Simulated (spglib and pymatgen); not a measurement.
Input:

```
CaBr2
1.0
    6.80812     0.00000     0.00000
    0.00000     6.80812     0.00000
    0.00000     0.00000     4.37987
Ca Br
2 4
Direct
  0.00000   0.00000   0.00000
  0.50000   0.50000   0.50000
  0.80228   0.19772   0.50000
  0.19772   0.80228   0.50000
  0.30228   0.30228   0.00000
  0.69772   0.69772   0.00000
```

Question: Determine the space group and list the independent atoms.

Answer: Tetragonal, point group 4/mmm, Pearson symbol tP6, rutile structure; the primitive cell holds 6 atoms. Sites, in one of the equivalent choices of origin:

Space group P4₂/mnm (No. 136); a = 6.808 Å, b = 6.808 Å, c = 4.380 Å, α = 90.00°, β = 90.00°, γ = 90.00°

| atom | site | symmetry | x | y | z |
|---|---|---|---|---|---|
| Ca | 2a | m.mm | 0.0000 | 0.0000 | 0.0000 |
| Br | 4f | m.2m | 0.3023 | 0.3023 | 0.0000 |

Coordinates from mp-571166 of the Materials Project (computed, not measured). Analysis: spglib and pymatgen, 0.01 Å.
